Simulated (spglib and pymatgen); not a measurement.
Hf5Ir3 in P6₃/mcm

Space group P6₃/mcm (No. 193); a = 7.915 Å, b = 7.915 Å, c = 5.512 Å, α = 90.00°, β = 90.00°, γ = 120.00°

```tsv
atom	site	symmetry	x	y	z
Hf	4d	3.2	0.3333	0.6667	0.0000
Hf	6g	m2m	0.2409	0.2409	0.2500
Ir	6g	m2m	0.6003	0.6003	0.2500
```

The cell is strained by -3 % along [110]; perpendicular directions and fractional coordinates are kept.

Q: Give the symmetry of the changed crystal and its independent sites.

A: Orthorhombic, point group mmm (order 8, from 24), Pearson symbol oS32. (No energy is implied.) Sites in one of the equivalent settings:

Space group Cmcm (No. 63); a = 13.7097 Å, b = 7.6778 Å, c = 5.5118 Å, α = β = γ = 90.00°

| atom | site | symmetry | x | y | z |
|---|---|---|---|---|---|
| Hf | 8e | 2.. | 0.3333 | 0.0000 | 0.0000 |
| Hf | 8g | ..m | 0.1204 | 0.1204 | 0.2500 |
| Hf | 4c | m2m | 0.0000 | 0.2409 | 0.7500 |
| Ir | 8g | ..m | 0.3001 | 0.3001 | 0.2500 |
| Ir | 4c | m2m | 0.0000 | 0.3997 | 0.2500 |

Structure: Materials Project mp-1189573, relaxed with DFT. Worked out with spglib and pymatgen to 0.01 Å.
